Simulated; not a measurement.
# Direct or indirect: C (Fd-3m)

```cif
data_structure
_symmetry_space_group_name_H-M 'Fd-3m:1'
_symmetry_Int_Tables_number 227
_cell_length_a 3.5667
_cell_length_b 3.5667
_cell_length_c 3.5667
_cell_angle_alpha 90.000
_cell_angle_beta 90.000
_cell_angle_gamma 90.000
_cell_volume 45.37
loop_
_atom_site_label
_atom_site_type_symbol
_atom_site_symmetry_multiplicity
_atom_site_Wyckoff_symbol
_atom_site_fract_x
_atom_site_fract_y
_atom_site_fract_z
_atom_site_occupancy
C1 C 8 a 0.25000 0.25000 0.25000 1
```

Method: PBE, independent particles, without spin-orbit coupling, line width 0.1 eV (Gaussian). The band structure gives a fundamental gap of 4.18 eV. The spectrum of vertical transitions near the edge:

| E (eV) | Im ε, E ∥ xyz |
| --- | --- |
| 3.72 | 0.00 |
| 3.84 | 0.00 |
| 3.96 | 0.00 |
| 4.08 | 0.00 |
| 4.20 | 0.00 |
| 4.32 | 0.00 |
| 4.44 | 0.00 |
| 4.56 | 0.00 |
| 4.68 | 0.00 |
| 4.80 | 0.00 |
| 4.92 | 0.00 |
| 5.04 | 0.00 |
| 5.16 | 0.00 |
| 5.28 | 0.00 |
| 5.40 | 0.00 |
| 5.52 | 0.09 |
| 5.64 | 0.61 |
| 5.76 | 1.23 |
| 5.88 | 1.62 |
| 6.00 | 1.89 |
| 6.12 | 2.11 |
| 6.24 | 2.30 |
| 6.36 | 2.45 |
| 6.48 | 2.61 |
| 6.60 | 2.73 |
| 6.72 | 2.84 |
| 6.84 | 2.97 |

(1) Is the gap direct or indirect, and about where do vertical transitions set in?

## Answers

(1) Indirect, by the band path, whose least direct gap is 5.59 eV. The curves fit this: they stay near zero above 4.18 eV and rise only from about 5.6 eV, though a forbidden direct transition would look alike. Lines are broadened by 0.1 eV, which spreads the edge, and phonons, which would give weak absorption from the fundamental gap up, are left out.

Measured cost of the runs behind these results (PBE, C, 2 atoms, k-mesh 11×11×11, cutoff 420 eV), all on 4 threads of Intel Xeon at 2.50GHz (Skylake/Cascade Lake), shared host:

| run | dense mesh | wall time |
| --- | --- | --- |
| SCF and bands | – | 0.83 s |
| SCF and optical response | 12×12×12 | 3.7 s |

[Logs are printed without paths, hosts, clocks, repeated set-up lines and the standing remarks that a program may print on its own settings, such as how far it seeks lower states.]
